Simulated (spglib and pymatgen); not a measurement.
Film: CuPt, R-3m, hexagonal axes (No. 166), a = b = 2.7246 Å, c = 12.7334 Å, α = β = 90.00°, γ = 120.00°.

Substrate: ZnO, P6₃mc (No. 186), a = b = 3.2373 Å, c = 5.2221 Å, α = β = 90.00°, γ = 120.00°; face (001).

Task: How well do low-index faces of CuPt match ZnO (001)? Give a small common cell within about 3 % in length and 1 % in angle.

Result: Several could match; the one computed here: lattice matching after Zur and McGill, cells up to 250 Å², about 3 % in length and 1 % in angle, strain as put on the film; geometry alone, chemistry at the interface ignored.

```csv
film face,film meshes,substrate meshes,area (Å²),side 1 (Å),side 2 (Å),angle (°),strain 1 (%),strain 2 (%)
(001),4,3,27.2,5.61,5.61,60.0,+2.9,+2.9
(100),2,8,72.6,5.61,12.95,90.0,+2.9,+1.7
(110),4,9,81.7,8.57,9.71,79.1,-0.8,+2.9
(012),8,11,99.8,5.61,18.02,81.1,+2.9,-1.6
```

ZnO: The structure is the DFT-relaxed one (GGA, GGA+U or r2SCAN) of Materials Project entry mp-2133.

The structure is the DFT-relaxed one (GGA, GGA+U or r2SCAN) of Materials Project entry mp-644311. (spglib and pymatgen; tolerance 0.01 Å.)
